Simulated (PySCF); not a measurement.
Gas-phase reaction: 4 BF₂OH = B₂O₃ + H₂O + 2 BH + 4 F₂

Computed with PySCF and rigid-rotor harmonic-oscillator thermochemistry at 1 bar. † marks an energy on the PBE0/def2-TZVP geometry and frequencies; other levels use their own. MP2 and CCSD(T) freeze the core. 6-31G* has spherical d functions here. All species are closed-shell singlets. B3LYP is the form with VWN-RPA correlation. BF₂OH: computed as isolated molecules; such fragments, hydroxides, amides, oligomers or adducts are transient or little studied in the gas. MP2 isn't extrapolated to the basis-set limit; its ΔH°(298 K) is 4365.5 kJ in def2-SVP and 4341.6 kJ in def2-TZVPP. CCSD(T) isn't extrapolated to the basis-set limit; its ΔH°(298 K) is 4173.2 kJ in def2-SVP and 4163.8 kJ in def2-TZVPP. The harmonic model lacks anharmonicity and excited electronic states, which grow with temperature; levels with a mode under 35 cm⁻¹ are left out. Internal rotation in BF₂OH is treated as a harmonic vibration of one conformer, which makes the entropy rough. Soft modes under 120 cm⁻¹ make the harmonic entropy rough for B₂O₃.

ΔH° and ΔS° at 298 K: B3LYP/6-31G* 4129 kJ, 539 J/K; B3LYP/def2-TZVP† 4149 kJ, 535 J/K; CCSD(T)/def2-SVP† 4173 kJ, 535 J/K; MP2/def2-SVP† 4366 kJ, 535 J/K; PBE0/def2-SVP† 4324 kJ, 535 J/K; r2SCAN/def2-TZVP† 4258 kJ, 535 J/K.

### Question
With the heat capacities included, give log10 K (1 bar) at 800, 1000, 1800, 2000, 2500 K from B3LYP/6-31G*, B3LYP/def2-TZVP†, CCSD(T)/def2-SVP†, MP2/def2-SVP†, PBE0/def2-SVP†, r2SCAN/def2-TZVP†.

### Answer
| T (K) | B3LYP/6-31G* | B3LYP/def2-TZVP† | CCSD(T)/def2-SVP† | MP2/def2-SVP† | PBE0/def2-SVP† | r2SCAN/def2-TZVP† |
|---|---|---|---|---|---|---|
| 800 | -241.0 | -242.5 | -244.1 | -256.6 | -253.9 | -249.6 |
| 1000 | -187.0 | -188.3 | -189.6 | -199.6 | -197.4 | -194.0 |
| 1800 | -91.4 | -92.2 | -92.9 | -98.5 | -97.3 | -95.4 |
| 2000 | -79.4 | -80.2 | -80.9 | -85.9 | -84.8 | -83.1 |
| 2500 | -58.1 | -58.7 | -59.2 | -63.3 | -62.4 | -61.0 |
